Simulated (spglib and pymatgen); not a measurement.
This cell was written in a non-standard basis with a shifted origin.

```
BaHClO
1.0
    7.48101     0.00000     9.38150
    7.48101     0.00000     0.00000
    0.00000     4.46309     0.00000
Ba Cl H O
4 4 4 4
Direct
  0.58191   0.81523   0.83265
  0.80633   0.20893   0.33265
  0.30633   0.59081   0.83265
  0.08191   0.43335   0.33265
  0.52992   0.19629   0.33265
  0.85832   0.82787   0.83265
  0.35832   0.86789   0.33265
  0.02992   0.15627   0.83265
  0.76280   0.72436   0.33265
  0.62544   0.29980   0.83265
  0.12544   0.86172   0.33265
  0.26280   0.16244   0.83265
  0.24655   0.30748   0.83265
  0.14169   0.71668   0.33265
  0.64169   0.41234   0.83265
  0.74655   0.61182   0.33265
```

**Question.** Find the space group, the conventional cell and the occupied Wyckoff positions.

**Answer.** Orthorhombic, point group mmm, Pearson symbol oP16; the primitive cell holds 16 atoms. Sites, in one of the equivalent choices of origin:

Space group Pnma (No. 62); a = 7.481 Å, b = 4.463 Å, c = 9.381 Å, α = β = γ = 90.00°

```tsv
atom	site	symmetry	x	y	z
Ba	4c	.m.	0.1909	0.2500	0.1122
H	4c	.m.	0.2190	0.2500	0.4313
Cl	4c	.m.	0.0200	0.7500	0.3358
O	4c	.m.	0.3478	0.2500	0.4476
```

The structure is the DFT-relaxed one (GGA, GGA+U or r2SCAN) of Materials Project entry mp-24565. Analysis: spglib and pymatgen, 0.01 Å.
